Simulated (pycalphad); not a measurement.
CALPHAD calculation (pycalphad, COST 507 light-alloy database (1999)), 1 atm. No gas phase is included, though pure Mg would boil below 1600 K. These are 1990s assessments: newer ones move some temperatures and phases. Diffusion is slow at the low end, where real alloys seldom reach equilibrium.

**Mg-48.8Cu (at.%): equilibrium cooling sequence**

```csv
T (K),phases above,phases below
945.3,LIQUID,LAVES_C15 + LIQUID
825.4,LAVES_C15 + LIQUID,CUMG2 + LAVES_C15
```

Changes were sought between steps of 25 K, so a narrower field can be missed.

Database names, with the compositions (at.%) that they take in these runs: LAVES_C15: Cu 64-67 Mg 33-36; CUMG2: Mg 67 Cu 33.
